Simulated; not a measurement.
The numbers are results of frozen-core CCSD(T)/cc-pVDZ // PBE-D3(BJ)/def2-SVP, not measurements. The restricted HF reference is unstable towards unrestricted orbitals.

Input for the program:
```yaml
crystal:
  periodic: [false, false, false]
  atoms:
    - { symbol: N, position_ang: [-3.052102, -3.381381, -0.400453] }
    - { symbol: C, position_ang: [-2.236052, -2.543144, -0.297984] }
    - { symbol: C, position_ang: [-1.243615, -1.515273, -0.172736] }
    - { symbol: C, position_ang: [-1.651255, -0.151384, -0.100545] }
    - { symbol: C, position_ang: [-0.719733, 0.889621, 0.022321] }
    - { symbol: Si, position_ang: [-1.285593, 2.691632, 0.116304] }
    - { symbol: C, position_ang: [0.646106, 0.520329, 0.071215] }
    - { symbol: S, position_ang: [2.010035, 1.60799, 0.221166] }
    - { symbol: C, position_ang: [3.134441, 0.272307, 0.189534] }
    - { symbol: C, position_ang: [2.520453, -0.94864, 0.07181] }
    - { symbol: C, position_ang: [1.085484, -0.840002, 0.000998] }
    - { symbol: C, position_ang: [0.119176, -1.8585, -0.122198] }
    - { symbol: H, position_ang: [-2.72703, 0.074326, -0.143524] }
    - { symbol: H, position_ang: [-0.823119, 3.3122, 1.406404] }
    - { symbol: H, position_ang: [-0.690873, 3.480143, -1.018556] }
    - { symbol: H, position_ang: [-2.784469, 2.724053, 0.036789] }
    - { symbol: H, position_ang: [4.209214, 0.480871, 0.262486] }
    - { symbol: H, position_ang: [3.0647, -1.901919, 0.03554] }
    - { symbol: H, position_ang: [0.424233, -2.913232, -0.178572] }
basis:
  gaussian: { orbitals: cc-pVDZ }
correlation:
  method: ccsd_t
```

Output:

```
Functional definition: HF
2006 factors; integrals over basis functions are off by at most 1.2e-3 eV
mean field evaluation 1: about -29539.8099 eV, gradient 4.2e1 eV
mean field evaluation 2: about -29540.3539 eV, gradient 4.2e1 eV
mean field evaluation 4: about -29546.3172 eV, gradient 8.7e0 eV
mean field evaluation 8: about -29546.5612 eV, gradient 6.5e-1 eV
mean field evaluation 16: about -29546.5640 eV, gradient 2.4e-6 eV
mean field -29546.56404985 eV, -1085.8162014514 hartree, gradient 2.4e-6 eV, S^2 0.000000; 0 other end points of the search recorded, 0 dependent functions left out; unrestricted orbitals would lower it
20 core orbitals not correlated
reference -29546.56404985 eV, -1085.8162014514 hartree; 29, 29 occupied and 162, 162 virtual orbitals, 2006 factors
second order -42.25792441 eV of doubles, -0.00000000 eV of singles
cycle   1  -41.94396401 eV  change    3.1e-1 eV  update   1.9e-1
cycle   2  -43.37521309 eV  change    -1.4e0 eV  update   6.1e-2
cycle   3  -43.70690328 eV  change   -3.3e-1 eV  update   2.8e-2
cycle   4  -43.70852765 eV  change   -1.6e-3 eV  update   8.6e-3
cycle   5  -43.71294879 eV  change   -4.4e-3 eV  update   4.4e-3
cycle   6  -43.71558312 eV  change   -2.6e-3 eV  update   1.4e-3
cycle   7  -43.71472813 eV  change    8.5e-4 eV  update   7.0e-4
cycle   8  -43.71462094 eV  change    1.1e-4 eV  update   3.1e-4
cycle   9  -43.71467680 eV  change   -5.6e-5 eV  update   1.5e-4
cycle  10  -43.71460993 eV  change    6.7e-5 eV  update   5.7e-5
cycle  11  -43.71455267 eV  change    5.7e-5 eV  update   2.5e-5
perturbative correction -2.12210498 eV, -0.0779859197 hartree
Total energy: -29592.40070750 eV, -1087.5006675508 hartree
```

Cost: about 9 core-minutes (a rough figure).
